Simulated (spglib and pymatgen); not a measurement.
HfBe5: one structure

```yaml
crystal:
  lattice:
    - [4.51940, 0.00000, 0.00000]
    - [-2.25970, 3.91392, 0.00000]
    - [0.00000, 0.00000, 3.43969]
  atoms:
    - { symbol: Hf, position: [0.00000, 0.00000, 0.00000] }
    - { symbol: Be, position: [0.33333, 0.66667, 0.00000] }
    - { symbol: Be, position: [0.66667, 0.33333, 0.00000] }
    - { symbol: Be, position: [0.50000, 0.00000, 0.50000] }
    - { symbol: Be, position: [0.50000, 0.50000, 0.50000] }
    - { symbol: Be, position: [0.00000, 0.50000, 0.50000] }
```

### Question
Give it as an XYZ file.

### Answer

```xyz
6
Lattice="4.5194 0.0000 0.0000 -2.2597 3.9139 0.0000 0.0000 0.0000 3.4397" Properties=species:S:1:pos:R:3 pbc="T T T"
Hf     0.0000     0.0000     0.0000
Be     0.0000     2.6093     0.0000
Be     2.2597     1.3046     0.0000
Be     2.2597     0.0000     1.7198
Be     1.1298     1.9570     1.7198
Be    -1.1298     1.9570     1.7198
```

Structure: Materials Project mp-2025, relaxed with DFT. (spglib and pymatgen; tolerance 0.01 Å.)
